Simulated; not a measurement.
DFT, PBE, plane waves, the program's default PAW files: WO3, atoms displaced (from the phase in space group 129, mp-19443) (O6W2), 8 atoms, spin-polarised from a ferromagnetic start (2 μB on W), ending non-magnetic. Basis and mesh were picked for this test and aren't claimed converged.

```yaml
cell: 5.33, 5.33, 3.94 Å; 90, 90, 90°
distance_to_the_nearest_atom: 1.75 to 1.90 Å
task: single point
k mesh: 4×4×6
hamiltonian.xc: pbe
kind_of_files: paw
scf.occupations.method: fermi_dirac
scf.occupations.width: 0.05 eV
output.forces: true
magnetization.spin_polarized: true
binding of workers (--pin): off
k-point pools (--kpoint-pools): 1
memory maximum (--max-ram): 8GiB
accuracy: medium (default)
basis.precision: auto (default)
basis.xc_grid: 2 (default)
scf.mixing.algorithm: auto (default)
scf.mixing.preconditioner: auto (default)
scf.convergence.dr2_threshold: 1e-07 (default)
scf.lower_state_search: light (default)
k-points after symmetry (for each spin): 52
bands_at_the_start: 42
electrons: 64
plane waves at Γ: 2165
cutoff (eV): 420
FFT grid: 36×36×27
symmetry_operations: 1
```

One run each.

All on 4 threads. Base settings, kept where nothing else is said: scf.eigensolver.kind = auto (default), scf.eigensolver.mixed_precision = false (default), scf.eigensolver.cushion = auto (default), scf.eigensolver.full_accuracy = false (default), scf.algorithm = auto (default) (scf.eigensolver.max_subspace_factor, scf.eigensolver.real_solve not set). The settings tried:
- scf.eigensolver.kind = davidson, scf.eigensolver.mixed_precision = true
- scf.eigensolver.kind = davidson, scf.eigensolver.max_subspace_factor = 2
- scf.eigensolver.kind = davidson, scf.eigensolver.cushion = true
- scf.algorithm = direct_min
- the base settings
- scf.eigensolver.kind = davidson
- scf.eigensolver.kind = davidson, scf.eigensolver.max_subspace_factor = 6
- scf.eigensolver.real_solve = false
- scf.eigensolver.full_accuracy = true
- scf.eigensolver.mixed_precision = true
- scf.algorithm = density_mixing

Task: Which settings need the fewest applications of H to a band, which the most, and do any fail to converge?

Result: Fewest applications of H to a band, with those close behind: scf.eigensolver.real_solve = false (123002); the base settings (123181); scf.algorithm = density_mixing (123181). Most among those that reach the base run's result: scf.algorithm = direct_min (651385). All converged.

| setting | applications of H to a band | SCF iterations (all cycles of the run, searches included) | end |
|---|---|---|---|
| scf.eigensolver.real_solve = false | 123002 | 15 | converged |
| the base settings | 123181 | 15 | converged |
| scf.algorithm = density_mixing | 123181 | 15 | converged |
| scf.eigensolver.kind = davidson | 170371 | 15 | converged |
| scf.eigensolver.kind = davidson, scf.eigensolver.max_subspace_factor = 6 | 170371 | 15 | converged |
| scf.eigensolver.kind = davidson, scf.eigensolver.cushion = true | 170486 | 14 | converged |
| scf.eigensolver.kind = davidson, scf.eigensolver.max_subspace_factor = 2 | 177590 | 15 | converged |
| scf.eigensolver.kind = davidson, scf.eigensolver.mixed_precision = true | 203609 | 15 | converged |
| scf.eigensolver.mixed_precision = true | 203609 | 15 | converged |
| scf.eigensolver.full_accuracy = true | 333657 | 15 | converged |
| scf.algorithm = direct_min | 651385 | 12 | converged |

An iteration's cost differs between solvers, so these counts don't give the time.

Keys are those of the program.
